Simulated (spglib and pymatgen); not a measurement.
# CsHoO₂: a form to analyse

The cell below is in an arbitrary setting: basis, origin, orientation and order of atoms are not standard.

```yaml
crystal:
  lattice:
    - [1.75573, 3.04102, 0.00000]
    - [-1.75573, -3.04102, 13.65629]
    - [1.75573, -3.04102, 0.00000]
  atoms:
    - { symbol: Cs, position: [0.76334, 0.91794, 0.74923] }
    - { symbol: Cs, position: [0.59667, 0.41794, 0.41590] }
    - { symbol: Ho, position: [0.18000, 0.66794, 0.08257] }
    - { symbol: Ho, position: [0.68000, 0.16794, 0.08257] }
    - { symbol: O, position: [0.26495, 0.08622, 0.41590] }
    - { symbol: O, position: [0.43162, 0.58622, 0.74923] }
    - { symbol: O, position: [0.92839, 0.74966, 0.41590] }
    - { symbol: O, position: [0.09506, 0.24966, 0.74923] }
```

Q: Reduce this cell to its standard setting and name the space group.

A: Hexagonal, point group 6/mmm, Pearson symbol hP8; the primitive cell holds 8 atoms. Sites, in one of the equivalent choices of origin:

Space group P6₃/mmc (No. 194); a = 3.511 Å, b = 3.511 Å, c = 13.656 Å, α = 90.00°, β = 90.00°, γ = 120.00°

| atom | site | symmetry | x | y | z |
|---|---|---|---|---|---|
| Cs | 2d | -6m2 | 0.6667 | 0.3333 | 0.2500 |
| Ho | 2a | -3m. | 0.0000 | 0.0000 | 0.0000 |
| O | 4f | 3m. | 0.3333 | 0.6667 | 0.0817 |

Structure: Materials Project mp-754154, relaxed with DFT. Analysis: spglib and pymatgen, 0.01 Å.
